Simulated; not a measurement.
Job for the program: U-B3LYP-D3(BJ)/def2-TZVP on C2H2 (SMILES [C]=C), 2S+1 = 3, a spin state set in the input, which need not be the lowest.

Input for the program:
```yaml
crystal:
  periodic: [false, false, false]
  atoms:
    - {symbol: C, position_ang: [1.25497633, -0.01418743, 0.00019352]}
    - {symbol: C, position_ang: [-0.02779528, 0.00029978, 0.00000284]}
    - {symbol: H, position_ang: [-0.60311838, 0.93228752, -0.00062078]}
    - {symbol: H, position_ang: [-0.62406267, -0.91839988, 0.00042442]}
basis:
  gaussian:
    orbitals: def2-TZVP
hamiltonian:
  xc: b3lyp
  dispersion: d3bj
magnetization: {spin_polarized: true, initial_magnetization: 2}
relax: {f_tol: 0.003, max_steps: 120}
```

It printed:

```
WARN dft: RAYON_NUM_THREADS=1 ignored (pool sized by the plan → 1); use --threads N
Functional definition: B3LYP
integrals: 0.01 GiB planned
448 factors; their error is unknown
mean field: 0.17 GiB planned
mean field evaluation 1: about -2096.3714 eV, gradient 3.3e1 eV
mean field evaluation 2: about -2092.1343 eV, gradient 4.1e1 eV
mean field evaluation 4: about -2101.2115 eV, gradient 2.2e0 eV
mean field evaluation 8: about -2101.2464 eV, gradient 5.1e-2 eV
mean field evaluation 16: about -2101.2458 eV, gradient 3.0e-5 eV
mean field -2101.24577185 eV, -77.2193578401 hartree, gradient 3.2e-5 eV, S^2 2.027791; 2 other end points of the search recorded, 0 dependent functions left out
the calculation of the forces begins
reference -2101.24596353 eV, -77.2193648842 hartree; 8, 6 occupied and 66, 68 virtual orbitals, 448 factors
relax step   1: F+E_penalty+E_count = -2101.31567154 eV  Δ(F+E_penalty+E_count) = +0.000e0 eV  max|allowed force component| = 1.698e0 eV/Å  Δτ_max = 0.0000 Å  (55 SCF iters, accepted)
these checks for a lower state are left out or cut short: starts, cluster_reference, orbital_swaps, neighbouring_geometries, increment
integrals: 0.01 GiB planned
448 factors; their error is unknown
mean field: 0.17 GiB planned
mean field evaluation 32: about -2101.2639 eV, gradient 2.1e-5 eV
mean field -2101.26385718 eV, -77.2200224636 hartree, gradient 2.1e-5 eV, S^2 2.030127; 0 other end points of the search recorded, 0 dependent functions left out
the calculation of the forces begins
reference -2101.26404802 eV, -77.2200294768 hartree; 8, 6 occupied and 66, 68 virtual orbitals, 448 factors
relax step   2: F+E_penalty+E_count = -2101.33371339 eV  Δ(F+E_penalty+E_count) = -1.804e-2 eV  max|allowed force component| = 6.006e-1 eV/Å  Δτ_max = 0.0110 Å  (41 SCF iters, accepted)
these checks for a lower state are left out or cut short: starts, cluster_reference, orbital_swaps, neighbouring_geometries, increment
integrals: 0.01 GiB planned
448 factors; their error is unknown
mean field: 0.17 GiB planned
mean field -2101.26459523 eV, -77.2200495863 hartree, gradient 8.9e-6 eV, S^2 2.030896; 0 other end points of the search recorded, 0 dependent functions left out
the calculation of the forces begins
reference -2101.26478586 eV, -77.2200565920 hartree; 8, 6 occupied and 66, 68 virtual orbitals, 448 factors
relax step   3: F+E_penalty+E_count = -2101.33444358 eV  Δ(F+E_penalty+E_count) = -7.302e-4 eV  max|allowed force component| = 1.605e-1 eV/Å  Δτ_max = 0.0202 Å  (43 SCF iters, accepted)
these checks for a lower state are left out or cut short: starts, cluster_reference, orbital_swaps, neighbouring_geometries, increment
integrals: 0.01 GiB planned
448 factors; their error is unknown
mean field: 0.17 GiB planned
mean field -2101.26692257 eV, -77.2201351144 hartree, gradient 1.3e-5 eV, S^2 2.031071; 0 other end points of the search recorded, 0 dependent functions left out
the calculation of the forces begins
reference -2101.26711280 eV, -77.2201421055 hartree; 8, 6 occupied and 66, 68 virtual orbitals, 448 factors
relax step   4: F+E_penalty+E_count = -2101.33677843 eV  Δ(F+E_penalty+E_count) = -2.335e-3 eV  max|allowed force component| = 1.367e-2 eV/Å  Δτ_max = 0.0190 Å  (43 SCF iters, accepted)
these checks for a lower state are left out or cut short: starts, cluster_reference, orbital_swaps, neighbouring_geometries, increment
integrals: 0.01 GiB planned
448 factors; their error is unknown
mean field: 0.17 GiB planned
mean field -2101.26692111 eV, -77.2201350608 hartree, gradient 1.4e-5 eV, S^2 2.031014; 0 other end points of the search recorded, 0 dependent functions left out
the calculation of the forces begins
reference -2101.26711133 eV, -77.2201420513 hartree; 8, 6 occupied and 66, 68 virtual orbitals, 448 factors
relax step   5: F+E_penalty+E_count = -2101.33677916 eV  Δ(F+E_penalty+E_count) = -7.292e-7 eV  max|allowed force component| = 7.549e-3 eV/Å  Δτ_max = 0.0005 Å  (30 SCF iters, accepted)
these checks for a lower state are left out or cut short: starts, cluster_reference, orbital_swaps, neighbouring_geometries, increment
integrals: 0.01 GiB planned
448 factors; their error is unknown
mean field: 0.17 GiB planned
mean field evaluation 64: about -2101.2669 eV, gradient 4.2e-5 eV
mean field -2101.26692394 eV, -77.2201351650 hartree, gradient 6.0e-6 eV, S^2 2.031037; 0 other end points of the search recorded, 0 dependent functions left out
the calculation of the forces begins
reference -2101.26711417 eV, -77.2201421559 hartree; 8, 6 occupied and 66, 68 virtual orbitals, 448 factors
relax step   6: F+E_penalty+E_count = -2101.33678099 eV  Δ(F+E_penalty+E_count) = -1.832e-6 eV  max|allowed force component| = 1.355e-3 eV/Å  Δτ_max = 0.0003 Å  (30 SCF iters, accepted)
integrals: 0.01 GiB planned
448 factors; their error is unknown
mean field: 0.17 GiB planned
mean field -2101.26692394 eV, -77.2201351650 hartree, gradient 5.9e-6 eV, S^2 2.031037; 3 other end points of the search recorded, 0 dependent functions left out
the calculation of the forces begins
reference -2101.26711417 eV, -77.2201421559 hartree; 8, 6 occupied and 66, 68 virtual orbitals, 448 factors
Total energy: -2101.33697123 eV, -77.2227093552 hartree
Atom 0 at     1.264836    -0.014414     0.000123 Å, force    -0.000804     0.001091     0.000002 eV/Å
Atom 1 at    -0.044091     0.000568    -0.000003 Å, force     0.000300    -0.001355    -0.000005 eV/Å
Atom 2 at    -0.599904     0.939903    -0.000586 Å, force     0.000927    -0.000030     0.000002 eV/Å
Atom 3 at    -0.620841    -0.926057     0.000467 Å, force    -0.000423     0.000294     0.000002 eV/Å
Dipole moment:    -0.136259     0.001536    -0.000013 e Å
```

The run converged.

Cost: about 7 core-seconds (a rough figure).
